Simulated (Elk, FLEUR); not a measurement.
An Elk input for a self-consistent single point of TiZn₃ (P1, 4 atoms in the cell) (DFT, PBEsol, all-electron FP-LAPW, Elk's shipped species files, APW+lo basis with extra local orbitals):

```
tasks
  0

xctype
  22

tforce
  .true.

rgkmax
  7.5

gmaxvr
  18.0

lmaxapw
  10

lmaxo
  8

nxlo
  2

lorbcnd
  .true.

lradstp
  2

nrmtscf
  2.0

rmtscf
  0.99

lmaxi
  4

stype
  3

swidth
  0.00499791

avec
    7.3337058362    0.0000000000    0.0000000000
    0.0000000000    7.3337058362    0.0000000000
    0.0000000000    0.0000000000    7.3337058362

atoms
  2   : nspecies
  'Ti.in'   : spfname
  1   : natoms; atposl, bfcmt below
  -0.0045880000  0.0097140000  0.0009940000    0.0 0.0 0.0
  'Zn.in'   : spfname
  3   : natoms; atposl, bfcmt below
  0.0024780000  0.4982150000  0.4954730000    0.0 0.0 0.0
  0.5133130000  0.0046710000  0.5007250000    0.0 0.0 0.0
  0.4887970000  0.4873990000  0.0028080000    0.0 0.0 0.0

ngridk
  5 5 5
```

Problem. Translate this input to FLEUR.

Solution. One input that does it (others would too):

Input of the input generator:

```
TiZn3 crystal
&input film=f /
3.8808300000 0.0000000000 0.0000000000
0.0000000000 3.8808300000 0.0000000000
0.0000000000 0.0000000000 3.8808300000
1.8897261246
1.0 1.0 1.0

4
22 -0.0045880000 0.0097140000 0.0009940000
30 0.0024780000 0.4982150000 0.4954730000
30 0.5133130000 0.0046710000 0.5007250000
30 0.4887970000 0.4873990000 0.0028080000

&comp jspins=1 /
&exco xctyp='PBEs' /
&kpt div1=5 div2=5 div3=5 /
&end /
```

```xml
<?xml version="1.0" encoding="UTF-8" standalone="no"?>
<fleurInput fleurInputVersion="0.39">
   <comment>
      TiZn3 crystal                                                                                       
   </comment>
   <calculationSetup>
      <cutoffs Kmax="4.4" Gmax="13.2" GmaxXC="13.2" numbands="0"/>
      <scfLoop itmax="100" minDistance="0.00001" maxIterBroyd="15" imix="Anderson" alpha="0.05" precondParam="0.0" spinf="2.0"/>
      <coreElectrons ctail="T" frcor="F" kcrel="0" coretail_lmax="0"/>
      <xcFunctional name="PBEs" relativisticCorrections="F"/>
      <magnetism jspins="1"/>
      <soc l_soc="F" theta="0.0" phi="0.0" spav="F"/>
      <expertModes spex="0" secvar="F"/>
      <geometryOptimization l_f="T" forcealpha="1.0" forcemix="BFGS" epsdisp="0.00001" epsforce="0.00001"/>
      <ldaU l_linMix="F" mixParam="0.05" spinf="1.0"/>
   </calculationSetup>
   <cell>
      <bzIntegration valenceElectrons="48.0" mode="hist" fermiSmearingEnergy="0.00499791">
         <kPointListSelection listName="default-1"/>
         <!-- k-points included here -->
         <xi:include xmlns:xi="http://www.w3.org/2001/XInclude" href="kpts.xml"> </xi:include>
      </bzIntegration>
      <!-- symmetry operations included here -->
      <xi:include xmlns:xi="http://www.w3.org/2001/XInclude" href="sym.xml"> </xi:include>
      <bulkLattice scale="1.0">
         <bravaisMatrix>
            <row-1>    7.3337058361314176     0.0000000000000000     0.0000000000000000</row-1>
            <row-2>    0.0000000000000000     7.3337058361314176     0.0000000000000000</row-2>
            <row-3>    0.0000000000000000     0.0000000000000000     7.3337058361314176</row-3>
         </bravaisMatrix>
      </bulkLattice>
   </cell>
   <atomSpecies>
      <species name="Titanium (Ti)" element="Ti" atomicNumber="22">
         <mtSphere radius="2.31" gridPoints="813" logIncrement="0.015"/>
         <atomicCutoffs lmax="10" lnonsphr="8"/>
         <electronConfig flipSpins="F">
            <coreConfig>(1s1/2) (2s1/2) (2p1/2) (2p3/2)</coreConfig>
            <valenceConfig>(3s1/2) (3p1/2) (3p3/2) (4s1/2) (3d3/2) (3d5/2)</valenceConfig>
            <stateOccupation state="(3d3/2)" spinUp="0.4" spinDown="0.4"/>
            <stateOccupation state="(3d5/2)" spinUp="0.6" spinDown="0.6"/>
         </electronConfig>
         <energyParameters s="4" p="4" d="3" f="4"/>
         <lo type="SCLO" l="0" n="3" eDeriv="0"/>
         <lo type="SCLO" l="1" n="3" eDeriv="0"/>
      </species>
      <species name="Zinc (Zn)" element="Zn" atomicNumber="30">
         <mtSphere radius="2.31" gridPoints="813" logIncrement="0.015"/>
         <atomicCutoffs lmax="10" lnonsphr="8"/>
         <electronConfig flipSpins="F">
            <coreConfig>(1s1/2) (2s1/2) (2p1/2) (2p3/2) (3s1/2) (3p1/2) (3p3/2)</coreConfig>
            <valenceConfig>(4s1/2) (3d3/2) (3d5/2)</valenceConfig>
         </electronConfig>
         <energyParameters s="4" p="4" d="3" f="4"/>
      </species>
   </atomSpecies>
   <atomGroups>
      <atomGroup species="Titanium (Ti)">
         <relPos label="                   1">-.0045880000 .0097140000 .0009940000</relPos>
         <force calculate="T" relaxXYZ="TTT"/>
      </atomGroup>
      <atomGroup species="Zinc (Zn)">
         <relPos label="                   2">.0024780000 .4982150000 .4954730000</relPos>
         <force calculate="T" relaxXYZ="TTT"/>
      </atomGroup>
      <atomGroup species="Zinc (Zn)">
         <relPos label="                   3">-.4866870000 .0046710000 -.4992750000</relPos>
         <force calculate="T" relaxXYZ="TTT"/>
      </atomGroup>
      <atomGroup species="Zinc (Zn)">
         <relPos label="                   4">.4887970000 .4873990000 .0028080000</relPos>
         <force calculate="T" relaxXYZ="TTT"/>
      </atomGroup>
   </atomGroups>
   <output dos="F" band="F" slice="F">
      <checks vchk="F" cdinf="F"/>
      <bandDOS minEnergy="-.5*Htr" maxEnergy="0.5*Htr" sigma="0.015" storeEVData="T"/>
      <vacuumDOS vacdos="F" integ="F" star="F" nstars="0" locx1="0.0" locy1="0.0" locx2="0.0" locy2="0.0" nstm="0" tworkf="0.0"/>
      <unfoldingBand unfoldBand="F" supercellX="1" supercellY="1" supercellZ="1"/>
      <plotting iplot="0" polar="F">
         <plot TwoD="T" vec1="  1.0  0.0  0.0" vec2="  0.0  1.0  0.0" vec3="  0.0  0.0  1.0" zero="  0.0  0.0  0.0" file="plot"/>
      </plotting>
      <chargeDensitySlicing numkpt="0" minEigenval="0.0" maxEigenval="0.0" nnne="0" pallst="F"/>
      <specialOutput eonly="F"/>
      <magneticCircularDichroism mcd="F" energyLo="-10.0" energyUp="0.0"/>
   </output>
  <!-- We include the file relax.xml here to enable relaxations (see documentation) -->
  <xi:include xmlns:xi="http://www.w3.org/2001/XInclude" href="relax.xml"> <xi:fallback/> </xi:include>
</fleurInput>
```

Basis, cutoffs, solver keys and any potentials are the target program's own. This input uses DFT, PBEsol, all-electron FLAPW (FLEUR), scalar-relativistic valence.

The starting cell comes from a database of computed structures (which also holds hypothetical and non-ambient phases and stackings), without a prior relaxation at this level. Its atoms were displaced at random from the sites of space group no. 221.
